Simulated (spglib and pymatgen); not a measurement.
# TbTaO4: a form to analyse

An unreduced description of a crystal follows.

```
TbTaO4
1.0
    5.41142    -1.06534    -4.24997
   -3.52617    -2.79976     7.61929
   -4.64643    -2.17944     0.09971
O Ta Tb
8 2 2
Direct
  0.30900   0.21233   0.75819
  0.45164   0.33663   0.31291
  0.82734   0.21233   0.81291
  0.93330   0.33663   0.25819
  0.89707   0.69150   0.88351
  0.86357   0.85746   0.18759
  0.19761   0.69150   0.68759
  0.56303   0.85746   0.38351
  0.82510   0.46926   0.78555
  0.93554   0.07970   0.28555
  0.36504   0.00920   0.28555
  0.39560   0.53976   0.78555
```

Q: Reduce this cell to its standard setting and name the space group.

A: Monoclinic, point group 2/m, Pearson symbol mP12; the primitive cell holds 12 atoms. Sites, in one of the equivalent choices of origin:

Space group P2/c (No. 13); a = 5.1331 Å, b = 5.4631 Å, c = 5.3234 Å, α = 90.00°, β = 96.52°, γ = 90.00°

| atom | site | symmetry | x | y | z |
|---|---|---|---|---|---|
| Tb | 2e | 2 | 0.0000 | 0.2347 | 0.7500 |
| Ta | 2f | 2 | 0.5000 | 0.3052 | 0.2500 |
| O | 4g | 1 | 0.7318 | 0.4378 | 0.0092 |
| O | 4g | 1 | 0.2518 | 0.0830 | 0.0997 |

The structure is the DFT-relaxed one (GGA, GGA+U or r2SCAN) of Materials Project entry mp-12932. Analysis: spglib and pymatgen, 0.01 Å.
